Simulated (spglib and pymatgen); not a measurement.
## Dy3AlC in Pm-3m

Space group Pm-3m (No. 221); a = b = c = 4.8703 Å, α = β = γ = 90.00°

```tsv
atom	site	symmetry	x	y	z
Dy	3c	4/mm.m	0.0000	0.5000	0.5000
Al	1a	m-3m	0.0000	0.0000	0.0000
C	1b	m-3m	0.5000	0.5000	0.5000
```

**Question.** Describe the stacking of atomic layers parallel to (111) and the surface mesh of an ideal cut.

**Answer.** Surface mesh 6.888 Å × 6.888 Å, angle 120.0°, area 41.08 Å². The stacking repeats (up to a lateral shift) every 2.812 Å. Layers (atoms within 0.1 Å grouped), per mesh:

```csv
layer,height (Å),atoms,gap to next (Å)
1,0.00,Dy3 Al,1.41
2,1.41,C,1.41
```

Coordinates from mp-29676 of the Materials Project (computed, not measured). Worked out with spglib and pymatgen to 0.01 Å.
